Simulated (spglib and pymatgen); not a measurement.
## LiAg: one structure

Space group I4₁/amd, origin choice 1 (No. 141); a = b = 4.6563 Å, c = 6.0532 Å, α = β = γ = 90.00°

| atom | site | symmetry | x | y | z |
|---|---|---|---|---|---|
| Li | 4b | -4m2 | 0.0000 | 0.0000 | 0.5000 |
| Ag | 4a | -4m2 | 0.0000 | 0.0000 | 0.0000 |

**Question.** Compute the powder pattern for Cu Kα radiation (λ = 1.54184 Å).

**Answer.** Simulated powder pattern, Cu Kα, λ = 1.54184 Å (kinematic, ideal powder, no thermal factors, no anomalous dispersion; the 30 strongest lines at most, above 1 %, up to 2θ = 90°):

```json
[
 {"2θ (°)": "24.11", "d (Å)": "3.691", "I/Imax (%)": "100", "hkl": "(101)"},
 {"2θ (°)": "38.67", "d (Å)": "2.328", "I/Imax (%)": "34", "hkl": "(200)"},
 {"2θ (°)": "40.48", "d (Å)": "2.228", "I/Imax (%)": "60", "hkl": "(112)"},
 {"2θ (°)": "46.10", "d (Å)": "1.969", "I/Imax (%)": "34", "hkl": "(211)"},
 {"2θ (°)": "49.22", "d (Å)": "1.851", "I/Imax (%)": "14", "hkl": "(103)"},
 {"2θ (°)": "55.85", "d (Å)": "1.646", "I/Imax (%)": "11", "hkl": "(220)"},
 {"2θ (°)": "61.25", "d (Å)": "1.513", "I/Imax (%)": "4.2", "hkl": "(004)"},
 {"2θ (°)": "61.70", "d (Å)": "1.503", "I/Imax (%)": "6.8", "hkl": "(301)"},
 {"2θ (°)": "64.28", "d (Å)": "1.449", "I/Imax (%)": "12", "hkl": "(213)"},
 {"2θ (°)": "71.22", "d (Å)": "1.324", "I/Imax (%)": "21", "hkl": "(312)"},
 {"2θ (°)": "74.83", "d (Å)": "1.269", "I/Imax (%)": "9.1", "hkl": "(204)"},
 {"2θ (°)": "75.24", "d (Å)": "1.263", "I/Imax (%)": "7.4", "hkl": "(321)"},
 {"2θ (°)": "77.61", "d (Å)": "1.230", "I/Imax (%)": "3.4", "hkl": "(303)"},
 {"2θ (°)": "82.29", "d (Å)": "1.172", "I/Imax (%)": "2.9", "hkl": "(105)"},
 {"2θ (°)": "82.95", "d (Å)": "1.164", "I/Imax (%)": "3.5", "hkl": "(400)"},
 {"2θ (°)": "87.57", "d (Å)": "1.114", "I/Imax (%)": "6.1", "hkl": "(224)"},
 {"2θ (°)": "87.96", "d (Å)": "1.110", "I/Imax (%)": "5.1", "hkl": "(411)"}
]
```

Structure: Materials Project mp-1018026, relaxed with DFT. (spglib and pymatgen; tolerance 0.01 Å.)
